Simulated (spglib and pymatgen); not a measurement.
Space group C2/c (No. 15); a = 6.606 Å, b = 13.164 Å, c = 5.925 Å, α = γ = 90.00°, β = 122.91°

| atom | site | symmetry | x | y | z |
|---|---|---|---|---|---|
| Na | 4e | 2 | 0.0000 | 0.0558 | 0.7500 |
| Na | 4e | 2 | 0.0000 | 0.1801 | 0.2500 |
| Dy | 4e | 2 | 0.0000 | 0.4327 | 0.2500 |
| Dy | 4e | 2 | 0.0000 | 0.6933 | 0.2500 |
| O | 8f | 1 | 0.2296 | 0.3119 | 0.2098 |
| O | 8f | 1 | 0.2921 | 0.0635 | 0.2917 |

Q: How many optical modes are there at Γ, of which symmetry, and which show in IR and Raman spectra?

A: Point group 2/m, 16 atoms in the primitive cell, 48 modes. Γ = 10Ag + 14Bg + 10Au + 14Bu. Acoustic: Au + 2Bu. IR active: 9Au + 12Bu. Raman active: 10Ag + 14Bg. Silent: none. (Labels as in phonopy's character tables, standard setting.)

Structure: Materials Project mp-752672, relaxed with DFT. Analysis: spglib and pymatgen, 0.01 Å.
